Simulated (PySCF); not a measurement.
Dipole moment (D) of eight compounds of closed-shell metals: PBE beside HF, computed with PySCF for isolated molecules in the bases named; differences from unrounded values. The eight are the first of their class met in an unordered collection, after screening for sound electronic states; none was chosen by its value, except that the dipole had to exceed 0.05 D. Each molecule has one DFT geometry for both levels.

```json
[
 {"molecule": "Al(H)(F)2(AsH3) (AlAsF2H4), SMILES [AsH3].[F][AlH][F] (of its parts, which are bonded in the computed structure), neutral, multiplicity 1", "basis": "def2-TZVP", "HF": "4.80", "PBE": "___", "difference": "___"},
 {"molecule": "Ga(OH)3(OH2) (GaH5O4), SMILES O.[OH][Ga]([OH])[OH] (of its parts, which are bonded in the computed structure), neutral, multiplicity 1", "basis": "def2-TZVP", "HF": "1.69", "PBE": "___", "difference": "___"},
 {"molecule": "Al(AsH2)(F)(OMe) (CH5AlAsFO), SMILES [AsH2][Al]([O]C)[F]", "basis": "def2-TZVP", "HF": "1.28", "PBE": "___", "difference": "___"},
 {"molecule": "CH5FGaNO, SMILES C[O][Ga]([NH2])[F]", "basis": "def2-TZVP", "HF": "3.82", "PBE": "3.54", "difference": "-0.27"},
 {"molecule": "AlClH4O2SSi, SMILES [OH][Al]([OH])[S][SiH2]Cl", "basis": "def2-TZVP", "HF": "2.41", "PBE": "2.00", "difference": "-0.41"},
 {"molecule": "Zn(F)(Et) (C2H5FZn), SMILES C[CH2][Zn][F]", "basis": "def2-TZVP", "HF": "2.86", "PBE": "2.93", "difference": "0.07"},
 {"molecule": "Al(H)(OH)2(AsH3) (AlAsH6O2), SMILES [AsH3].[AlH]([OH])[OH] (of its parts, which are bonded in the computed structure), neutral, multiplicity 1", "basis": "def2-TZVP", "HF": "2.96", "PBE": "2.65", "difference": "-0.31"},
 {"molecule": "Al(H)2(Cl)(OMe2) (C₂H₈AlClO), SMILES COC.[AlH2][Cl] (of its parts, which are bonded in the computed structure), neutral, multiplicity 1", "basis": "def2-TZVP", "HF": "6.27", "PBE": "5.72", "difference": "-0.54"}
]
```

Task: Fill in the missing entries. (The exact figures need the calculation; the answer reports its results.)

Result: 
- Al(H)(F)2(AsH3) (AlAsF2H4), SMILES [AsH3].[F][AlH][F] (of its parts, which are bonded in the computed structure), neutral, multiplicity 1, PBE: 4.48
- Al(H)(F)2(AsH3) (AlAsF2H4), SMILES [AsH3].[F][AlH][F] (of its parts, which are bonded in the computed structure), neutral, multiplicity 1, difference: -0.32
- Al(AsH2)(F)(OMe) (CH5AlAsFO), SMILES [AsH2][Al]([O]C)[F], PBE: 1.15
- Al(AsH2)(F)(OMe) (CH5AlAsFO), SMILES [AsH2][Al]([O]C)[F], difference: -0.13
- Ga(OH)3(OH2) (GaH5O4), SMILES O.[OH][Ga]([OH])[OH] (of its parts, which are bonded in the computed structure), neutral, multiplicity 1, PBE: 1.62
- Ga(OH)3(OH2) (GaH5O4), SMILES O.[OH][Ga]([OH])[OH] (of its parts, which are bonded in the computed structure), neutral, multiplicity 1, difference: -0.07

PBE lies below HF in 7 and above it in 1 of the eight; the mean signed difference is -0.25 and the largest -0.54 D.
